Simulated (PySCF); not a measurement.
Gas-phase reaction: 2 CuH + F2 → 2 CuF + 2 H

Method: PySCF energies (xtb for GFN2) plus ideal-gas RRHO corrections (1 bar). † marks an energy on the PBE0/def2-TZVP geometry and frequencies; other levels use their own. CCSD(T) freezes the core. Open shells (unrestricted): H (multiplicity 2); the rest are closed-shell singlets. GFN2 has no spin-polarisation term. Cu: all electrons, no relativistic terms. CCSD(T) isn't extrapolated to the basis-set limit; its ΔH°(298 K) is -139.6 kJ in def2-SVP and -128.1 kJ in def2-TZVPP. The harmonic model lacks anharmonicity and excited electronic states, which grow with temperature; levels with a mode under 35 cm⁻¹ are left out. Warning, large T1 diagnostic: CuF, CuH (CCSD(T)/def2-SVP†, CCSD(T)/def2-TZVPP†).

ΔH° and ΔS° at 298 K: BLYP/def2-TZVP† -73 kJ, 88 J/K; CCSD(T)/def2-SVP† -140 kJ, 88 J/K; CCSD(T)/def2-TZVPP† -128 kJ, 88 J/K; GFN2-xTB 150 kJ, 89 J/K.

With the heat capacities included, give log10 K (1 bar) at 600, 1200, 1600, 1800, 2500 K from BLYP/def2-TZVP†, CCSD(T)/def2-SVP†, CCSD(T)/def2-TZVPP†, GFN2-xTB.


| T (K) | BLYP/def2-TZVP† | CCSD(T)/def2-SVP† | CCSD(T)/def2-TZVPP† | GFN2-xTB |
|---|---|---|---|---|
| 600 | 11.1 | 17.0 | 16.0 | -8.2 |
| 1200 | 8.4 | 11.3 | 10.8 | -1.3 |
| 1600 | 7.8 | 9.9 | 9.6 | 0.5 |
| 1800 | 7.6 | 9.5 | 9.2 | 1.1 |
| 2500 | 7.1 | 8.5 | 8.3 | 2.4 |
